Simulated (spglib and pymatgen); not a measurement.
# Cs4PbBr6 in R-3c

Space group R-3c, hexagonal axes (No. 167); a = 13.846 Å, b = 13.846 Å, c = 17.434 Å, α = 90.00°, β = 90.00°, γ = 120.00°

```json
[
 {"atom": "Cs", "site": "6a", "symmetry": "32", "x": "0.0000", "y": "0.0000", "z": "0.2500"},
 {"atom": "Cs", "site": "18e", "symmetry": ".2", "x": "0.6240", "y": "0.6240", "z": "0.2500"},
 {"atom": "Pb", "site": "6b", "symmetry": "-3.", "x": "0.0000", "y": "0.0000", "z": "0.0000"},
 {"atom": "Br", "site": "36f", "symmetry": "1", "x": "0.1920", "y": "0.0284", "z": "0.1012"}
]
```

Task: Do the factor-group analysis of the Γ-point phonons.

Result: Point group -3m, 22 atoms in the primitive cell, 66 modes. Γ = 4A1g + 6A2g + 10Eg + 5A1u + 7A2u + 12Eu. Acoustic: A2u + Eu. IR active: 6A2u + 11Eu. Raman active: 4A1g + 10Eg. Silent: 6A2g + 5A1u. (Labels as in phonopy's character tables, standard setting.)

The structure is the DFT-relaxed one (GGA, GGA+U or r2SCAN) of Materials Project entry mp-23436. Analysis: spglib and pymatgen, 0.01 Å.
